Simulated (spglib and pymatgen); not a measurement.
Space group C2/m (No. 12); a = 17.532 Å, b = 5.701 Å, c = 7.485 Å, α = 90.00°, β = 111.21°, γ = 90.00°

```tsv
atom	site	symmetry	x	y	z
Sr	4i	m	0.2810	0.0000	0.6888
Sr	4i	m	0.3833	0.0000	0.2792
Mg	4i	m	0.0755	0.0000	0.4464
Mg	4i	m	0.1740	0.0000	0.0181
Mg	4g	2	0.0000	0.2577	0.0000
H	8j	1	0.1131	0.2727	0.0258
H	8j	1	0.1542	0.2454	0.4841
H	4i	m	0.0216	0.0000	0.1772
H	4i	m	0.1357	0.0000	0.7419
H	4i	m	0.2371	0.0000	0.2854
H	4i	m	0.0164	0.5000	0.1891
H	4h	2	0.5000	0.2690	0.5000
H	4e	-1	0.2500	0.2500	0.0000
```

**Question.** Which lines does a powder of this crystal give with Cu Kα radiation (λ = 1.54184 Å)?

**Answer.** Simulated powder pattern, Cu Kα, λ = 1.54184 Å (kinematic, ideal powder, no thermal factors, no anomalous dispersion; the 30 strongest lines at most, above 1 %, up to 2θ = 90°):

```json
[
 {"2θ (°)": "10.83", "I/Imax (%)": "24", "hkl": "(200)"},
 {"2θ (°)": "16.47", "I/Imax (%)": "20", "hkl": "(110)"},
 {"2θ (°)": "19.49", "I/Imax (%)": "16", "hkl": "(201)"},
 {"2θ (°)": "22.57", "I/Imax (%)": "26", "hkl": "(310)"},
 {"2θ (°)": "22.84", "I/Imax (%)": "32", "hkl": "(-3 1 1)"},
 {"2θ (°)": "23.83", "I/Imax (%)": "11", "hkl": "(-2 0 2)"},
 {"2θ (°)": "28.79", "I/Imax (%)": "46", "hkl": "(-1 1 2)"},
 {"2θ (°)": "28.80", "I/Imax (%)": "100", "hkl": "(311)"},
 {"2θ (°)": "29.05", "I/Imax (%)": "9.0", "hkl": "(401)"},
 {"2θ (°)": "29.43", "I/Imax (%)": "90", "hkl": "(-3 1 2)"},
 {"2θ (°)": "30.61", "I/Imax (%)": "66", "hkl": "(-6 0 1)"},
 {"2θ (°)": "31.38", "I/Imax (%)": "39", "hkl": "(020)"},
 {"2θ (°)": "33.29", "I/Imax (%)": "15", "hkl": "(220)"},
 {"2θ (°)": "33.97", "I/Imax (%)": "8.4", "hkl": "(021)"},
 {"2θ (°)": "37.81", "I/Imax (%)": "20", "hkl": "(511)"},
 {"2θ (°)": "37.97", "I/Imax (%)": "12", "hkl": "(-4 2 1)"},
 {"2θ (°)": "38.71", "I/Imax (%)": "14", "hkl": "(003)"},
 {"2θ (°)": "40.88", "I/Imax (%)": "19", "hkl": "(022)"},
 {"2θ (°)": "44.17", "I/Imax (%)": "9.8", "hkl": "(203)"},
 {"2θ (°)": "44.41", "I/Imax (%)": "34", "hkl": "(-6 2 1)"},
 {"2θ (°)": "46.84", "I/Imax (%)": "13", "hkl": "(-7 1 3)"},
 {"2θ (°)": "49.33", "I/Imax (%)": "7.9", "hkl": "(602)"},
 {"2θ (°)": "52.92", "I/Imax (%)": "19", "hkl": "(910)"},
 {"2θ (°)": "54.06", "I/Imax (%)": "15", "hkl": "(-9 1 3)"},
 {"2θ (°)": "54.28", "I/Imax (%)": "24", "hkl": "(331)+(-1 3 2)"},
 {"2θ (°)": "54.66", "I/Imax (%)": "15", "hkl": "(-3 3 2)"},
 {"2θ (°)": "55.18", "I/Imax (%)": "16", "hkl": "(223)"},
 {"2θ (°)": "59.16", "I/Imax (%)": "13", "hkl": "(-4 2 4)"},
 {"2θ (°)": "69.48", "I/Imax (%)": "8.0", "hkl": "(822)"},
 {"2θ (°)": "74.01", "I/Imax (%)": "9.8", "hkl": "(-6 4 1)"}
]
```

The structure is the DFT-relaxed one (GGA, GGA+U or r2SCAN) of Materials Project entry mp-707440. Analysis: spglib and pymatgen, 0.01 Å.
